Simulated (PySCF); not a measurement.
Gas-phase reaction: 2 Sb(CH3)3 + C4H2 → Sb2 + 5 C2H4

Energies from PySCF, thermal terms from the rigid-rotor harmonic-oscillator model, ideal gas at 1 bar. † marks an energy on the PBE0/def2-TZVP geometry and frequencies. CCSD(T) freezes the core. All species are closed-shell singlets. Sb: scalar-relativistic def2 core potential, no spin-orbit coupling. CCSD(T) isn't extrapolated to the basis-set limit. The harmonic model lacks anharmonicity and excited electronic states, which grow with temperature; levels with a mode under 35 cm⁻¹ are left out. Soft modes under 120 cm⁻¹ make the harmonic entropy rough for Sb(CH3)3.

ΔH° and ΔS° at 298 K: CCSD(T)/def2-SVP† -95 kJ, 389 J/K; PBE/def2-TZVP† 11 kJ, 389 J/K; r2SCAN/def2-TZVP† 39 kJ, 389 J/K; LDA/def2-TZVP† 106 kJ, 389 J/K; ωB97X-V/def2-TZVP† 61 kJ, 389 J/K.

### Question
With the heat capacities included, give log10 K (1 bar) at 800, 1200, 1800, 2000, 2500 K from CCSD(T)/def2-SVP†, PBE/def2-TZVP†, r2SCAN/def2-TZVP†, LDA/def2-TZVP†, ωB97X-V/def2-TZVP†.

### Answer
```json
[
 {"T (K)": "800", "CCSD(T)/def2-SVP†": "25.3", "PBE/def2-TZVP†": "18.3", "r2SCAN/def2-TZVP†": "16.5", "LDA/def2-TZVP†": "12.1", "ωB97X-V/def2-TZVP†": "15.1"},
 {"T (K)": "1200", "CCSD(T)/def2-SVP†": "22.3", "PBE/def2-TZVP†": "17.6", "r2SCAN/def2-TZVP†": "16.4", "LDA/def2-TZVP†": "13.5", "ωB97X-V/def2-TZVP†": "15.5"},
 {"T (K)": "1800", "CCSD(T)/def2-SVP†": "19.8", "PBE/def2-TZVP†": "16.8", "r2SCAN/def2-TZVP†": "16.0", "LDA/def2-TZVP†": "14.0", "ωB97X-V/def2-TZVP†": "15.3"},
 {"T (K)": "2000", "CCSD(T)/def2-SVP†": "19.3", "PBE/def2-TZVP†": "16.5", "r2SCAN/def2-TZVP†": "15.8", "LDA/def2-TZVP†": "14.0", "ωB97X-V/def2-TZVP†": "15.2"},
 {"T (K)": "2500", "CCSD(T)/def2-SVP†": "18.2", "PBE/def2-TZVP†": "16.0", "r2SCAN/def2-TZVP†": "15.4", "LDA/def2-TZVP†": "14.0", "ωB97X-V/def2-TZVP†": "15.0"}
]
```
